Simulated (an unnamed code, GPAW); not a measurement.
# cyanobenzenedithiol between two Al chains: relaxation, then transmission at several levels

Wanted: T(E) of cyanobenzenedithiol between two Al chains at a relaxed geometry in two programs, beside the unrelaxed structure.

Calculated with GPAW 26.7.0 and the unnamed code; unnamed-code plane waves; relaxation of the junction with the lead ends held, in the first sound run; inputs show where later runs differ.

## 1. Set-up

The cell holds 27 atoms: 14 Al, 2 S, 7 C, 3 H and 1 N. Cell: a = 13.994 Å, b = 9.000 Å, c = 39.295 Å, α = 90.0°, β = 90.0°, γ = 90.0°. Regions: left lead, 7 atoms (7 Al); channel, 13 atoms (2 S, 7 C, 3 H and 1 N); right lead, 7 atoms (7 Al). Vacuum lies along a and b. The structure is stacked along c, and the current runs across the ab planes.

## 2. Relaxing the atoms

Transmission follows bond lengths closely, so the atoms between the held lead ends are relaxed first, from a slightly shaken start that lets symmetry break.

Input file input.yaml:

```yaml
crystal:
  lattice:
    - [13.9935802874, 0.0, 0.0]
    - [0.0, 9.0, 0.0]
    - [0.0, 0.0, 39.2949590928]
  atoms:
    - { symbol: Al, position: [0.5, 0.5, 0.0305382682] }
    - { symbol: Al, position: [0.5, 0.5, 0.0916148046] }
    - { symbol: Al, position: [0.5, 0.5, 0.152691341] }
    - { symbol: Al, position: [0.5, 0.5, 0.2137678775] }
    - { symbol: Al, position: [0.5, 0.5, 0.2748444139] }
    - { symbol: Al, position: [0.5026893366, 0.5025896734, 0.3366575953] }
    - { symbol: Al, position: [0.4976799825, 0.5028900579, 0.3968691032] }
    - { symbol: S, position: [0.3839519942, 0.6412611485, 0.4177928316] }
    - { symbol: C, position: [0.3834073628, 0.6300945808, 0.4624264028] }
    - { symbol: H, position: [0.5359665063, 0.6339084381, 0.4675385896] }
    - { symbol: H, position: [0.2276142411, 0.6317298277, 0.4682224188] }
    - { symbol: C, position: [0.4729379049, 0.6270234659, 0.4808854593] }
    - { symbol: C, position: [0.2999654334, 0.6315038566, 0.4804190074] }
    - { symbol: C, position: [0.4743810207, 0.6312103938, 0.5151378314] }
    - { symbol: C, position: [0.3013147437, 0.6215365366, 0.5168425974] }
    - { symbol: H, position: [0.2313050826, 0.6299166632, 0.5304510369] }
    - { symbol: C, position: [0.5661725239, 0.6241258579, 0.5340817593] }
    - { symbol: C, position: [0.3901984129, 0.6223810269, 0.5355723257] }
    - { symbol: "N", position: [0.6393021107, 0.6251389491, 0.5462331023] }
    - { symbol: S, position: [0.3800565794, 0.621467065, 0.5809667655] }
    - { symbol: Al, position: [0.5016697995, 0.5051151336, 0.6023638385] }
    - { symbol: Al, position: [0.5018545115, 0.5023360674, 0.6641366321] }
    - { symbol: Al, position: [0.5, 0.5, 0.7251555861] }
    - { symbol: Al, position: [0.5, 0.5, 0.7862321225] }
    - { symbol: Al, position: [0.5, 0.5, 0.847308659] }
    - { symbol: Al, position: [0.5, 0.5, 0.9083851954] }
    - { symbol: Al, position: [0.5, 0.5, 0.9694617318] }
kpoints:
  mp_grid: { grid: [1, 1, 2] }
hamiltonian:
  xc: pbe
scf:
  occupations: { method: fermi_dirac, width: 0.1 }
relax:
  f_tol: 0.03
  max_steps: 80
  constraints: [{ sites: [0, 1, 2, 3, 4, 22, 23, 24, 25, 26] }]
```

The run is started by

```sh
> dft run input.yaml --threads 4 --pin off --max-ram 8192MiB --backend cpu --events-out ev --progress --plain --runs-dir out
```

Numbers of over 12 decimals in the logs are rounded to 6 here.

What it wrote:

```text
Engine: dft, x86_64-unknown-linux-gnu
Pseudopotentials: kind: paw
Pseudopotential: Al, paw, valence charge 3, recommended cutoff 420 eV (normal), Al.paw
Pseudopotential: S, paw, valence charge 6, recommended cutoff 420 eV (normal), S.paw
Pseudopotential: C, paw, valence charge 4, recommended cutoff 420 eV (normal), C.paw
Pseudopotential: H, paw, valence charge 1, recommended cutoff 420 eV (normal), H.paw
Pseudopotential: N, paw, valence charge 5, recommended cutoff 420 eV (normal), N.paw
Functional definition: PBE
  parameter kappa = 0.804
  parameter beta = 0.066725
  exchange = pbe_x(kappa = kappa, mu = beta*pi^2/3)
  correlation = pbe_c(beta = beta)
Crystal: 27 atoms, lattice volume = 4948.894 Å³
Basis set: ecut = 420 eV, 96607 PW (Γ), exchange–correlation on 192×128×540 points (8 copies of the dense FFT grid, shifted against one another)
Bands: 72, of which v1, the nominal top of the filled ones, is band 45 counted from 1 (44 counted from 0)
Symmetry: 1 space group operations
Space group: P1 (ITA 1), of the structure as read, at distance tolerance 1.7e-4 Å
k-points: 2
Non-local potential: Al, projectors of the file, l = 0: 2, l = 1: 2, l = 2: 1
Non-local potential: S, projectors of the file, l = 0: 2, l = 1: 2, l = 2: 2
Non-local potential: C, projectors of the file, l = 0: 2, l = 1: 2, l = 2: 1
Non-local potential: H, projectors of the file, l = 0: 2, l = 1: 1
Non-local potential: N, projectors of the file, l = 0: 2, l = 1: 2, l = 2: 1
PAW form: soft (Blöchl's): semilocal exchange-correlation on the pseudo side does not see the compensation charge
PAW one-centre angular grid: Al, 110 points (default); XC on 64 Gauss nodes
PAW one-centre angular grid: S, 110 points (default); XC on 64 Gauss nodes
PAW one-centre angular grid: C, 110 points (default); XC on 64 Gauss nodes
PAW one-centre angular grid: H, 110 points (default); XC on 64 Gauss nodes
PAW one-centre angular grid: N, 110 points (default); XC on 64 Gauss nodes
Initial density: superposition of atomic densities (neutral atoms: chi_scale 0, normalization atom), corrected by the library's trained network
Initial wavefunctions: pseudopotential atomic-orbital guess
Functional: x = pbe(κ = 0.804, μ = 0.219515), c = pbe(β = 0.066725)
SCF iter   1: F=—  HF=-11489.533128 eV  |F-HF|=—  |Δ(HF+E_count)|=         —  Δρ=2.45e-3  dr2=1.67e0  ethr=1.77e-3  ⟨swp⟩=20.5  Hψ=1226  notcnv=0  defer=1
preconditioner: auto → LDOS  [metal: Δε(μ)=0.159 eV  Ē_g=5.722 eV  σ=0.100 eV  W_gap=0.37  n_scr=222 (ndim 8)  ℏωp=4.5 eV  f_vac=0.732  D(μ)=22.33/eV (n_scr^D=64)  β→1.0]
SCF iter   2: F=—  HF=-11489.445056 eV  |F-HF|=—  |Δ(HF+E_count)|=   8.81e-2  Δρ=1.64e-3  dr2=2.85e-1  ethr=1.77e-3  ⟨swp⟩=4.0  Hψ=319  notcnv=0  defer=5
SCF iter   3: F=—  HF=-11489.462894 eV  |F-HF|=—  |Δ(HF+E_count)|=   1.78e-2  Δρ=1.70e-3  dr2=3.06e-1  ethr=3.17e-4  ⟨swp⟩=3.0  Hψ=280  notcnv=0  defer=5
SCF iter   4: F=—  HF=-11489.417314 eV  |F-HF|=—  |Δ(HF+E_count)|=   4.56e-2  Δρ=3.97e-4  dr2=3.30e-2  ethr=3.17e-4  ⟨swp⟩=3.0  Hψ=306  notcnv=0  defer=5
SCF iter   5: F=—  HF=-11489.416875 eV  |F-HF|=—  |Δ(HF+E_count)|=   4.39e-4  Δρ=2.33e-4  dr2=5.53e-3  ethr=3.66e-5  ⟨swp⟩=2.0  Hψ=164  notcnv=0  defer=5
SCF iter   6: F=—  HF=-11489.416935 eV  |F-HF|=—  |Δ(HF+E_count)|=   6.08e-5  Δρ=1.18e-4  dr2=1.72e-3  ethr=6.14e-6  ⟨swp⟩=2.0  Hψ=218  notcnv=0  defer=5
SCF iter   7: F=—  HF=-11489.416910 eV  |F-HF|=—  |Δ(HF+E_count)|=   2.49e-5  Δρ=5.51e-5  dr2=3.76e-4  ethr=1.91e-6  ⟨swp⟩=2.0  Hψ=229  notcnv=0  defer=5
SCF iter   8: F=—  HF=-11489.416919 eV  |F-HF|=—  |Δ(HF+E_count)|=   8.91e-6  Δρ=2.43e-5  dr2=7.03e-5  ethr=4.18e-7  ⟨swp⟩=2.0  Hψ=212  notcnv=0  defer=5
SCF iter   9: F=-11489.416934 eV  HF=-11489.416938 eV  |F-HF|=4.89e-6  |Δ(HF+E_count)|=   1.90e-5  Δρ=1.16e-5  dr2=1.89e-5  ethr=2.50e-8  ⟨swp⟩=5.0  Hψ=453  notcnv=0
SCF 1 converged in 9 iterations: F = -11489.416934 eV  dr2 = 1.89e-5
  greatest PAW one-centre occupation: 0.860 electrons in one spin orbital (limit 2), on the S atom at site 19 (counted from 0), in its partial waves of l = 0
relax step   1: F+E_penalty+E_count = -11489.41693353 eV  Δ(F+E_penalty+E_count) = +0.000e0 eV  max|allowed force component| = 5.102e0 eV/Å  Δτ_max = 0.0000 Å  (9 SCF iters, dr2 threshold 2.25e-5 eV, accepted)
Initial density: handed on by an earlier stage of this run
Initial wavefunctions: those handed on with the density
iter 1 solved again at ethr=8.01e-4 eV; its pass at ethr=3.10e-3 eV (dr2=7.21e-1 eV) is discarded
SCF iter   1: F=—  HF=-11490.309951 eV  |F-HF|=—  |Δ(HF+E_count)|=         —  Δρ=2.84e-3  dr2=6.81e-1  ethr=8.01e-4  ⟨swp⟩=1.0  Hψ=552  notcnv=0  defer=6
preconditioner: auto → LDOS  [metal: Δε(μ)=0.106 eV  Ē_g=5.758 eV  σ=0.100 eV  W_gap=0.25  n_scr=222 (ndim 8)  ℏωp=4.5 eV  f_vac=0.729  D(μ)=22.10/eV (n_scr^D=64)  β→1.0]
SCF iter   2: F=—  HF=-11490.281280 eV  |F-HF|=—  |Δ(HF+E_count)|=   2.87e-2  Δρ=2.20e-3  dr2=3.78e-1  ethr=7.56e-4  ⟨swp⟩=3.5  Hψ=303  notcnv=0  defer=6
SCF iter   3: F=—  HF=-11490.224058 eV  |F-HF|=—  |Δ(HF+E_count)|=   5.72e-2  Δρ=1.08e-3  dr2=1.04e-1  ethr=4.20e-4  ⟨swp⟩=3.0  Hψ=319  notcnv=0  defer=6
SCF iter   4: F=—  HF=-11490.206358 eV  |F-HF|=—  |Δ(HF+E_count)|=   1.77e-2  Δρ=2.79e-4  dr2=1.36e-2  ethr=1.16e-4  ⟨swp⟩=2.0  Hψ=202  notcnv=0  defer=6
SCF iter   5: F=—  HF=-11490.205912 eV  |F-HF|=—  |Δ(HF+E_count)|=   4.46e-4  Δρ=1.87e-4  dr2=3.63e-3  ethr=1.51e-5  ⟨swp⟩=2.0  Hψ=188  notcnv=0  defer=6
SCF iter   6: F=—  HF=-11490.205681 eV  |F-HF|=—  |Δ(HF+E_count)|=   2.31e-4  Δρ=8.22e-5  dr2=7.76e-4  ethr=4.03e-6  ⟨swp⟩=2.0  Hψ=202  notcnv=0  defer=6
SCF iter   7: F=—  HF=-11490.205709 eV  |F-HF|=—  |Δ(HF+E_count)|=   2.83e-5  Δρ=3.45e-5  dr2=1.83e-4  ethr=8.63e-7  ⟨swp⟩=2.0  Hψ=182  notcnv=0  defer=6
SCF iter   8: F=-11490.205705 eV  HF=-11490.205723 eV  |F-HF|=1.80e-5  |Δ(HF+E_count)|=   1.38e-5  Δρ=1.71e-5  dr2=3.80e-5  ethr=1.11e-7  ⟨swp⟩=3.0  Hψ=470  notcnv=0
SCF 2 converged in 8 iterations: F = -11490.205705 eV  dr2 = 3.80e-5
relax step   2: F+E_penalty+E_count = -11490.20570482 eV  Δ(F+E_penalty+E_count) = -7.888e-1 eV  max|allowed force component| = 1.722e0 eV/Å  Δτ_max = 0.1949 Å  (8 SCF iters, dr2 threshold 1.00e-4 eV, accepted)
iter 1 solved again at ethr=5.69e-4 eV; its pass at ethr=3.10e-3 eV (dr2=5.12e-1 eV) is discarded
SCF iter   1: F=—  HF=-11490.623401 eV  |F-HF|=—  |Δ(HF+E_count)|=         —  Δρ=1.84e-3  dr2=4.40e-1  ethr=5.69e-4  ⟨swp⟩=1.0  Hψ=531  notcnv=0  defer=6
preconditioner: auto → LDOS  [metal: Δε(μ)=0.079 eV  Ē_g=5.723 eV  σ=0.100 eV  W_gap=0.19  n_scr=222 (ndim 8)  ℏωp=4.5 eV  f_vac=0.729  D(μ)=20.61/eV (n_scr^D=54)  β→1.0]
[...]
relax step  35: F+E_penalty+E_count = -11491.59955929 eV  Δ(F+E_penalty+E_count) = -2.098e-3 eV  max|allowed force component| = 5.391e-2 eV/Å  Δτ_max = 0.1363 Å  (8 SCF iters, dr2 threshold 3.46e-6 eV, accepted)
relax step  36: F+E_penalty+E_count = -11491.60062677 eV  Δ(F+E_penalty+E_count) = -1.067e-3 eV  max|allowed force component| = 3.406e-2 eV/Å  Δτ_max = 0.1376 Å  (8 SCF iters, dr2 threshold 1.45e-6 eV, accepted)
relax step  37: F+E_penalty+E_count = -11491.60132837 eV  Δ(F+E_penalty+E_count) = -7.016e-4 eV  max|allowed force component| = 2.398e-2 eV/Å  Δτ_max = 0.1048 Å  (9 SCF iters, accepted)
relax step  38: F+E_penalty+E_count = -11491.60197952 eV  Δ(F+E_penalty+E_count) = -6.512e-4 eV  max|allowed force component| = 4.064e-2 eV/Å  Δτ_max = 0.0948 Å  (9 SCF iters, accepted)
relax step  39: F+E_penalty+E_count = -11491.60245121 eV  Δ(F+E_penalty+E_count) = -4.717e-4 eV  max|allowed force component| = 3.292e-2 eV/Å  Δτ_max = 0.0470 Å  (9 SCF iters, accepted)
SCF iter   1: F=—  HF=-11491.613516 eV  |F-HF|=—  |Δ(HF+E_count)|=         —  Δρ=1.26e-3  dr2=4.30e-2  ethr=5.17e-4  ⟨swp⟩=4.0  Hψ=348  notcnv=0  defer=3
preconditioner: auto → LDOS  [metal: Δε(μ)=0.064 eV  Ē_g=5.741 eV  σ=0.100 eV  W_gap=0.16  n_scr=222 (ndim 8)  ℏωp=4.4 eV  f_vac=0.730  D(μ)=18.73/eV (n_scr^D=38)  β→1.0]
SCF iter   2: F=—  HF=-11491.609731 eV  |F-HF|=—  |Δ(HF+E_count)|=   3.78e-3  Δρ=4.73e-4  dr2=2.08e-2  ethr=4.78e-5  ⟨swp⟩=2.0  Hψ=239  notcnv=0  defer=3
SCF iter   3: F=—  HF=-11491.603070 eV  |F-HF|=—  |Δ(HF+E_count)|=   6.66e-3  Δρ=1.47e-4  dr2=2.06e-3  ethr=2.32e-5  ⟨swp⟩=2.0  Hψ=210  notcnv=0  defer=3
SCF iter   4: F=—  HF=-11491.602525 eV  |F-HF|=—  |Δ(HF+E_count)|=   5.45e-4  Δρ=4.50e-5  dr2=1.90e-4  ethr=2.29e-6  ⟨swp⟩=2.0  Hψ=219  notcnv=0  defer=3
SCF iter   5: F=—  HF=-11491.602486 eV  |F-HF|=—  |Δ(HF+E_count)|=   3.94e-5  Δρ=1.12e-5  dr2=1.04e-5  ethr=2.11e-7  ⟨swp⟩=2.0  Hψ=200  notcnv=0  defer=3
SCF iter   6: F=—  HF=-11491.602707 eV  |F-HF|=—  |Δ(HF+E_count)|=   2.22e-4  Δρ=4.65e-6  dr2=3.26e-6  ethr=1.16e-8  ⟨swp⟩=2.0  Hψ=227  notcnv=0  defer=3
SCF iter   7: F=—  HF=-11491.602709 eV  |F-HF|=—  |Δ(HF+E_count)|=   1.18e-6  Δρ=2.24e-6  dr2=8.78e-7  ethr=3.62e-9  ⟨swp⟩=2.0  Hψ=188  notcnv=0  defer=3
SCF iter   8: F=—  HF=-11491.602709 eV  |F-HF|=—  |Δ(HF+E_count)|=   3.11e-7  Δρ=1.40e-6  dr2=2.16e-7  ethr=9.76e-10  ⟨swp⟩=2.0  Hψ=221  notcnv=0  defer=3
SCF iter   9: F=-11491.602709 eV  HF=-11491.602709 eV  |F-HF|=3.34e-9  |Δ(HF+E_count)|=   2.33e-9  Δρ=4.46e-7  dr2=2.19e-8  ethr=1.11e-10  ⟨swp⟩=4.5  Hψ=432  notcnv=0
SCF 40 converged in 9 iterations: F = -11491.602709 eV  dr2 = 2.19e-8
relax step  40: F+E_penalty+E_count = -11491.60270890 eV  Δ(F+E_penalty+E_count) = -2.577e-4 eV  max|allowed force component| = 1.681e-2 eV/Å  Δτ_max = 0.0390 Å  (9 SCF iters, accepted)
NSCF: frozen V_eff on 2 k-points
the band table was solved once a step of the walk had ended and its energy, with any forces and stress, was formed, with the checks that follow a solve (1010 applications of the Hamiltonian). They found nothing against the state; the energy, forces and stress were not computed again (output.eigenvalues in the input reference)
SCF converged after 9 iterations
Free energy (F): -11491.602709 eV
Harris-Foulkes:  -11491.602709 eV  (|F-HF|=3.34e-9)
Internal energy: -11490.988114 eV  (E = F + TS)
E sigma→0 (E₀):  -11491.295412 eV
Entropy (-TS):   -0.614595 eV (-22.763 meV/atom)
Fermi energy:    -3.202451 eV
--- Per-component energies (eV) ---
  E_band       = -852.850825
  E_kinetic    = 1275.697049
  E_local      = -14676.149112  (includes V_loc(G=0)·N_el)
  E_nonlocal   = 460.716381
  E_hartree    = 6630.526534
  E_xc         = -1127.145223
  E_vxc        = -1043.302158  (∫ρ·V_xc dr)
  E_paw        = -8568.411107  (= ΣΔE_a)
  E_vpaw       = -130.862010  (= ΣTr[D̂ρ^β])
  E_aug_tail   = -0.003952  (compensation charges beyond the density's cutoff)
  E_ewald      = 4513.781316
  E_smearing   = -0.614595  (= −TS)
  E_closure    = 0.000000  (closes the sum)
  Σ components = -11491.602709   (vs F -11491.602709, Δ=0.00e0)
--- Forces (eV/Å), atoms counted from 1 ---
  atom   1  Al     0.00020382    -0.00206729    -0.01290184
  atom   2  Al     0.02340926     0.02421389    -0.05010385
  atom   3  Al    -0.06538134    -0.05336523    -0.02881872
  atom   4  Al     0.08665266     0.06942184    -0.21359422
  atom   5  Al    -0.03801841    -0.04113412     0.69403871
  atom   6  Al     0.00035689    -0.00062399    -0.00164016
  atom   7  Al    -0.00267621    -0.00333529    -0.00017682
  atom   8  S      0.00140003     0.00022181     0.00310568
  atom   9  C     -0.00190722     0.00379581     0.00834366
  atom  10  H     -0.00649473    -0.00200222     0.00425122
  atom  11  H      0.00581246    -0.00059479     0.00669001
  atom  12  C      0.00391831    -0.00271028    -0.01348099
  atom  13  C     -0.00586848    -0.00316614    -0.00349728
  atom  14  C     -0.00541515     0.00242512     0.00273563
  atom  15  C     -0.01007704    -0.00366936     0.00068347
  atom  16  H      0.00604612     0.00243693    -0.00140002
  atom  17  C     -0.01681088    -0.00196735     0.01536686
  atom  18  C      0.01630132     0.00072250    -0.01582431
  atom  19  N      0.01074378     0.00104624    -0.00742869
  atom  20  S      0.00795935     0.00119918     0.01112305
  atom  21  Al    -0.01062193     0.00249717    -0.00875976
  atom  22  Al    -0.00014094    -0.00369356    -0.00197130
  atom  23  Al    -0.00600238     0.05839766    -0.97995353
  atom  24  Al    -0.00493275    -0.00590793     0.41141020
  atom  25  Al     0.02401975    -0.07285462     0.11128250
  atom  26  Al    -0.01053581     0.05101719     0.03759271
  atom  27  Al    -0.00193605    -0.02040295     0.03293518
  max |Σ_I F_I| component: 9.98e-5 eV/Å
--- Band table (eV) ---
  k-point 0: bands = [... 41 lower, -3.5368, -3.4296, -3.3901, -3.2580, -3.1819, -3.0072, -2.9252, -2.7907, ... 23 higher]
  k-point 1: bands = [... 41 lower, -3.5370, -3.4334, -3.3891, -3.2480, -3.1844, -3.0309, -2.9188, -2.7146, ... 23 higher]
--- Relaxed structure (40 steps of the walk, 40 accepted, 0 SCFs on fresh bases) ---
  F+E_penalty+E_count = -11491.60270890 eV   max|allowed force component| = 1.681e-2 eV/Å
  atoms:
    - { symbol: Al, position: [0.500000, 0.500000, 0.030538] }
    - { symbol: Al, position: [0.500000, 0.500000, 0.091615] }
    - { symbol: Al, position: [0.500000, 0.500000, 0.152691341] }
    - { symbol: Al, position: [0.500000, 0.500000, 0.213768] }
    - { symbol: Al, position: [0.500000, 0.500000, 0.274844] }
    - { symbol: Al, position: [0.567951, 0.568223, 0.333479] }
    - { symbol: Al, position: [0.506588, 0.478827, 0.393405] }
    - { symbol: S, position: [0.579514, 0.616123, 0.434695] }
    - { symbol: C, position: [0.531809, 0.562127, 0.474726] }
    - { symbol: H, position: [0.659653, 0.629523, 0.501382] }
    - { symbol: H, position: [0.393387, 0.486915, 0.457055] }
    - { symbol: C, position: [0.587541, 0.585058, 0.503701] }
    - { symbol: C, position: [0.438752, 0.504277, 0.479332] }
    - { symbol: C, position: [0.550440, 0.552641, 0.536219] }
    - { symbol: C, position: [0.402388, 0.470629, 0.511311] }
    - { symbol: H, position: [0.329935, 0.427349, 0.513712] }
    - { symbol: C, position: [0.599554, 0.576183, 0.566776] }
    - { symbol: C, position: [0.456031, 0.494813, 0.541090] }
    - { symbol: N, position: [0.621974, 0.587013, 0.595685] }
    - { symbol: S, position: [0.405804, 0.457807, 0.581182] }
    - { symbol: Al, position: [0.505338, 0.539438, 0.625051] }
    - { symbol: Al, position: [0.466770, 0.692446, 0.679430] }
    - { symbol: Al, position: [0.500000, 0.500000, 0.725156] }
    - { symbol: Al, position: [0.500000, 0.500000, 0.786232] }
    - { symbol: Al, position: [0.500000, 0.500000, 0.847308659] }
    - { symbol: Al, position: [0.500000, 0.500000, 0.908385] }
    - { symbol: Al, position: [0.500000, 0.500000, 0.969462] }
```

The job ended after 8.6 min (4 threads of AMD EPYC 7R43, shared host; peak memory 4.9 GiB).

Relaxation path (22 of 40):

```
step  energy less that of the first step (eV)  largest force component (eV/Å)
   1                                   0.0000                          5.1021
   3                                  -1.1570                          0.8026
   5                                  -1.4005                          0.1173
   7                                  -1.5358                          0.3978
   8                                  -1.6330                          0.7626
  10                                  -1.8174                          0.5561
  12                                  -1.9315                          0.3662
  14                                  -2.0133                          0.1773
  16                                  -2.0678                          0.1040
  18                                  -2.0805                          0.0622
  20                                  -2.0879                          0.0959
  21                                  -2.0905                          0.1615
  23                                  -2.1040                          0.0684
  25                                  -2.1199                          0.2395
  27                                  -2.1399                          0.1580
  29                                  -2.1559                          0.2163
  31                                  -2.1698                          0.1370
  33                                  -2.1779                          0.0992
  34                                  -2.1805                          0.0764
  36                                  -2.1837                          0.0341
  38                                  -2.1850                          0.0406
  40                                  -2.1858                          0.0168
```

The atoms that moved most (Å):

```
atom      dx      dy      dz  length
  S8   2.737  -0.226   0.664   2.825
 H11   2.320  -1.303  -0.439   2.697
 H16   1.380  -1.823  -0.658   2.379
 C13   1.942  -1.145  -0.043   2.255
  C9   2.077  -0.612   0.483   2.218
 H10   1.731  -0.039   1.330   2.183
 N19  -0.242  -0.343   1.943   1.988
 C15   1.414  -1.358  -0.217   1.973
```

Numbers from this step:

| Item | Value |
| --- | --- |
| free energy | -11491.6027 eV |
| smearing term TS | 0.6146 eV |
| symmetry operations | 1 |

The relaxation lowered the energy of the cell by 2.19 eV.

(Continued in part 2 of 4.)

[Logs are printed without paths, hosts, clocks, repeated set-up lines and the standing remarks that a program may print on its own settings, such as how far it seeks lower states.]

[Hosts, paths, dates, database ids (printed as entryN), source tags and the programs' standing remarks are cut or masked in the printed files.]
